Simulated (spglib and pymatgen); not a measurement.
Space group P-6m2 (No. 187); a = b = 3.966 Å, c = 5.203 Å, α = β = 90.00°, γ = 120.00°

```tsv
atom	site	symmetry	x	y	z
Ni	2g	3m.	0.0000	0.0000	0.2532
Sb	1f	-6m2	0.6667	0.3333	0.5000
Te	1c	-6m2	0.3333	0.6667	0.0000
```

### Question
Which lines does a powder of this crystal give with Ag Kα radiation (λ = 0.560885 Å)?

### Answer
Simulated powder pattern, Ag Kα, λ = 0.560885 Å (kinematic, ideal powder, no thermal factors, no anomalous dispersion; the 30 strongest lines at most, above 1 %, up to 2θ = 30°):

| 2θ (°) | I/Imax (%) | hkl |
|---|---|---|
| 11.23 | 100 | (1 0 -1 1) |
| 12.38 | 3.7 | (0002) |
| 15.54 | 60 | (1 0 -1 2) |
| 16.26 | 59 | (1 1 -2 0) |
| 19.81 | 21 | (2 0 -2 1) |
| 20.49 | 6.0 | (1 1 -2 2) |
| 20.87 | 18 | (1 0 -1 3) |
| 22.57 | 20 | (2 0 -2 2) |
| 24.90 | 5.4 | (0004) |
| 25.73 | 19 | (2 1 -3 1) |
| 26.57 | 8.7 | (2 0 -2 3) |
| 27.94 | 19 | (2 1 -3 2) |
| 28.36 | 10 | (3 0 -3 0) |
| 29.88 | 17 | (1 1 -2 4) |

Structure: Materials Project mp-38006, relaxed with DFT. Analysis: spglib and pymatgen, 0.01 Å.
